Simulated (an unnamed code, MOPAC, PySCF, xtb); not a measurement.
Isomers of C3H6O2: 1 is CCC(=O)O, 2 is C1COCO1; one conformer of each (the lowest of an xTB search), B3LYP-D3(BJ)/def2-TZVP minima.
Isomer 1 (charge 0, multiplicity 1):
```xyz
11

C     -1.38205     0.54903     0.11136
C     -0.29346    -0.50409    -0.02908
C      1.09239     0.04169     0.19985
O      1.37159     1.18058     0.46829
O      2.03464    -0.92401     0.06658
H     -2.36257     0.10501    -0.06314
H     -1.23773     1.35847    -0.60382
H     -1.37488     0.98831     1.10860
H     -0.43879    -1.32904     0.67388
H     -0.30305    -0.96265    -1.02177
H      2.89391    -0.50330     0.22629
```
Isomer 2 (charge 0, multiplicity 1):
```xyz
11

C     -0.83882    -0.71882    -0.13051
C     -0.69565     0.79259     0.06015
O      0.56613     0.90934     0.70889
C      1.35903    -0.08287     0.10850
O      0.51216    -1.18880    -0.16071
H     -1.34282    -0.98079    -1.06274
H     -1.36132    -1.18845     0.70655
H     -1.45585     1.23279     0.70185
H     -0.68057     1.31769    -0.90278
H      2.14459    -0.37685     0.80497
H      1.79312     0.28418    -0.83415
```

No zero-point or thermal terms.

Correlated levels freeze the cores. Rows in 3-21G, 6-31G* carry no dispersion term and start afresh at each structure (6-31G* with six Cartesian d functions). MP2/6-31G* freezes PySCF's default core. The state that AM1, PM7 reach isn't checked; PM7 holds dispersion and hydrogen-bond terms.

Codes used: the unnamed code with Gaussian orbitals; MOPAC for AM1, PM7 (differences of heats of formation); PySCF for 3-21G rows, 6-31G* rows, the dispersion terms; xtb for the GFN methods. Each number belongs to the level named beside it.

| level | electronic energy of isomer 2 less that of isomer 1 (eV) |
|---|---|
| AM1 | 0.693 |
| PM7 | 1.249 |
| GFN1-xTB | 0.403 |
| HF/3-21G | 1.290 |
| r2SCAN-D4/def2-TZVPP | 1.654 |
| CAM-B3LYP-D3(BJ)/def2-TZVPP | 1.575 |
| MP2/6-31G* | 1.561 |
| MP2/cc-pVDZ | ? |
| CCSD/cc-pVDZ | 1.677 |

Some entries are withheld; supply them.


- MP2/cc-pVDZ, electronic energy of isomer 2 less that of isomer 1 (eV): 1.800
